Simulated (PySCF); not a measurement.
Gas-phase reaction: 2 GaCl₂ + 3 CH₃Cl → 2 GaH₂Cl + 3 CHCl + 2 HCl

Method: PySCF energies plus ideal-gas RRHO corrections (1 bar). † marks an energy on the PBE0/def2-TZVP geometry and frequencies; other levels use their own. MP2 freezes the core. 6-31G* has spherical d functions here. Open shells (unrestricted): GaCl₂ (multiplicity 2); the rest are closed-shell singlets. B3LYP is the form with VWN-RPA correlation. Ga: all electrons, no relativistic terms. GaCl₂, GaH₂Cl: computed as isolated molecules; such fragments, hydroxides, amides, oligomers or adducts are transient or little studied in the gas. MP2 isn't extrapolated to the basis-set limit.

```csv
level,"ΔH°(298 K), kJ"
B3LYP/6-31G*,[?]
B3LYP/def2-TZVP†,1200
BLYP/def2-TZVP†,1158
HF/6-31G*,1248
MP2/def2-SVP†,[?]
PBE0/def2-TZVP,[?]
ωB97M-V/def2-TZVP†,1196
```

### Question
Fill in the missing entries.

### Answer

- B3LYP/6-31G*, ΔH°(298 K), kJ: 1297
- MP2/def2-SVP†, ΔH°(298 K), kJ: 1290
- PBE0/def2-TZVP, ΔH°(298 K), kJ: 1263
